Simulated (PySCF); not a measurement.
# A small calculation by hand: chemical shift, span and skew from a shielding tensor

B(All)(Cl)(H) (C₃H₆BCl), SMILES C=CCBCl. Atoms are numbered in the order given.

```xyz
11

B     -0.4243     0.4258     0.6824
C      0.2730    -0.8293     0.0532
C     -0.6272    -1.6403    -0.8404
C     -0.4010    -1.8889    -2.1316
H      0.5523    -1.4363     0.9420
H      1.2193    -0.5663    -0.4456
H     -1.5449    -2.0272    -0.3780
H      0.4986    -1.5189    -2.6367
H     -1.1061    -2.4725    -2.7312
Cl     0.5077     1.8585     1.0818
H     -1.5981     0.4495     0.9606
```

Geometry optimised at ωB97X-D3(BJ)/def2-SVP. Other conformers were not sampled.

GIAO shieldings from PBE/pcSseg-1 (PySCF), non-relativistic, no solvent. The symmetric part of the tensor of C3 has the principal values -72.9, 44.8, 147.7 ppm. The same nucleus in TMS has σ = 182.0 ppm at this level (PySCF, at its B3LYP-D3(BJ)/def2-TZVP geometry). Without spin–orbit terms, shifts of atoms bonded to Cl or Br come out too high.

### Question
Work out the isotropic shielding, the ¹³C shift against TMS, the span and the skew.

### Answer

σ(iso) = (σ11 + σ22 + σ33)/3 = 39.9 ppm. δ = σ(ref) − σ(iso) = 182.0 − (39.9) = 142.1 ppm.
Span Ω = σ33 − σ11 = 220.6 ppm. Skew κ = 3(σ(iso) − σ22)/Ω = -0.07. Tumbling in solution averages the tensor to δ; in a static solid the shielding alone would spread this spin-1/2 line over Ω.
